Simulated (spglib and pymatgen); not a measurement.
Space group I4/mcm (No. 140); a = 7.6476 Å, b = 7.6476 Å, c = 13.6198 Å, α = 90.00°, β = 90.00°, γ = 90.00°

| atom | site | symmetry | x | y | z |
|---|---|---|---|---|---|
| Tm | 4c | 4/m.. | 0.0000 | 0.0000 | 0.0000 |
| Tm | 16l | ..m | 0.3450 | 0.1550 | 0.1360 |
| Bi | 4a | 422 | 0.0000 | 0.0000 | 0.2500 |
| Pt | 8h | m.2m | 0.1407 | 0.3593 | 0.0000 |

In the conventional cell, repeated periodically, the Tm atom at (0.0000, 0.0000, 0.0000) of the first cell is replaced by Sc; no atom relaxes.

Problem. Which space group has the crystal after this change?

Solution. Tetragonal, point group 4/m (order 8, from 16), Pearson symbol tP32. Geometry alone; nothing is said of energy. Sites in one of the equivalent settings:

Space group P4/m (No. 83); a = 7.648 Å, b = 7.648 Å, c = 13.620 Å, α = 90.00°, β = 90.00°, γ = 90.00°

| atom | site | symmetry | x | y | z |
|---|---|---|---|---|---|
| Sc | 1a | 4/m.. | 0.0000 | 0.0000 | 0.0000 |
| Tm | 1c | 4/m.. | 0.5000 | 0.5000 | 0.0000 |
| Tm | 8l | 1 | 0.3450 | 0.1550 | 0.1360 |
| Tm | 8l | 1 | 0.1550 | 0.3450 | 0.3640 |
| Bi | 2g | 4.. | 0.0000 | 0.0000 | 0.2500 |
| Bi | 2h | 4.. | 0.5000 | 0.5000 | 0.2500 |
| Pt | 4j | m.. | 0.1407 | 0.3593 | 0.0000 |
| Tm | 1d | 4/m.. | 0.5000 | 0.5000 | 0.5000 |
| Tm | 1b | 4/m.. | 0.0000 | 0.0000 | 0.5000 |
| Pt | 4k | m.. | 0.3593 | 0.1407 | 0.5000 |

The structure is the DFT-relaxed one (GGA, GGA+U or r2SCAN) of Materials Project entry mp-1207970. (spglib and pymatgen; tolerance 0.01 Å.)
